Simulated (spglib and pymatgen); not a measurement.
HfTiN$_{2}$ in P4/mmm

Space group P4/mmm (No. 123); a = b = 3.1254 Å, c = 4.4148 Å, α = β = γ = 90.00°

| atom | site | symmetry | x | y | z |
|---|---|---|---|---|---|
| Hf | 1a | 4/mmm | 0.0000 | 0.0000 | 0.0000 |
| Ti | 1d | 4/mmm | 0.5000 | 0.5000 | 0.5000 |
| N | 1b | 4/mmm | 0.0000 | 0.0000 | 0.5000 |
| N | 1c | 4/mmm | 0.5000 | 0.5000 | 0.0000 |

All Hf atoms are moved by 0.15 Å along [100], the rest is kept.

Question: What space group results, and how do the sites split?

Answer: Orthorhombic, point group mm2 (order 4, from 16), Pearson symbol oP4. Sites in one of the equivalent settings:

Space group Pmm2 (No. 25); a = 3.125 Å, b = 4.415 Å, c = 3.125 Å, α = 90.00°, β = 90.00°, γ = 90.00°

| atom | site | symmetry | x | y | z |
|---|---|---|---|---|---|
| Hf | 1a | mm2 | 0.0000 | 0.0000 | 0.0480 |
| Ti | 1d | mm2 | 0.5000 | 0.5000 | 0.5000 |
| N | 1b | mm2 | 0.0000 | 0.5000 | 0.0000 |
| N | 1c | mm2 | 0.5000 | 0.0000 | 0.5000 |

Coordinates from mp-1224257 of the Materials Project (computed, not measured). By spglib and pymatgen, symprec 0.01 Å.
